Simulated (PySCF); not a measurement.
Gas-phase reaction: 5 H₃SiNH₂ ⇌ SiH₂(NH₂)₂ + 3 NH₃ + 2 Si₂H₅

Method: PySCF energies plus ideal-gas RRHO corrections (1 bar). † marks an energy on the PBE0/def2-TZVP geometry and frequencies; other levels use their own. CCSD(T) freezes the core. Open shells (unrestricted): Si₂H₅ (multiplicity 2); the rest are closed-shell singlets. H₃SiNH₂, SiH₂(NH₂)₂, Si₂H₅: computed as isolated molecules; such fragments, hydroxides, amides, oligomers or adducts are transient or little studied in the gas. CCSD(T) isn't extrapolated to the basis-set limit.

PBE0/def2-QZVP† gives ΔH°(298 K) = 363 kJ.

Q: What do PBE0/def2-SVP†, PBE0/def2-TZVP, CCSD(T)/def2-SVP† give?

A: PBE0/def2-SVP†: 367 kJ; PBE0/def2-TZVP: 368 kJ; CCSD(T)/def2-SVP†: 386 kJ. For scale, ΔH°(298 K) is 363 kJ at this level, 433 kJ at ωB97M-V/def2-TZVP†, and runs from 348 to 655 kJ over the 20 levels computed.
